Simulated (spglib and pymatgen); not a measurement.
```cif
data_O56V16Y16
_chemical_formula_sum 'Y16 V16 O56'
_space_group_name_H-M_alt 'Fd-3m :1'
_space_group_IT_number 227
_space_group_name_Hall 'F 4d 2 3 -1d'
_cell_length_a 10.00708
_cell_length_b 10.00708
_cell_length_c 10.00708
_cell_angle_alpha 90.000
_cell_angle_beta 90.000
_cell_angle_gamma 90.000
loop_
_atom_site_label
_atom_site_type_symbol
_atom_site_symmetry_multiplicity
_atom_site_Wyckoff_symbol
_atom_site_fract_x
_atom_site_fract_y
_atom_site_fract_z
_atom_site_occupancy
Y1 Y 16 c 0.12500 0.12500 0.12500 1
V1 V 16 d 0.62500 0.62500 0.62500 1
O1 O 48 f 0.00000 0.00000 0.29498 1
O2 O 8 a 0.00000 0.00000 0.00000 1
```

**Question.** Do the factor-group analysis of the Γ-point phonons.

**Answer.** Point group m-3m, 22 atoms in the primitive cell, 66 modes. Γ = A1g + Eg + 2T1g + 4T2g + 3A2u + 3Eu + 8T1u + 4T2u. Acoustic: T1u. IR active: 7T1u. Raman active: A1g + Eg + 4T2g. Silent: 2T1g + 3A2u + 3Eu + 4T2u. (Labels as in phonopy's character tables, standard setting.)

Coordinates from mp-642787 of the Materials Project (computed, not measured). Worked out with spglib and pymatgen to 0.01 Å.
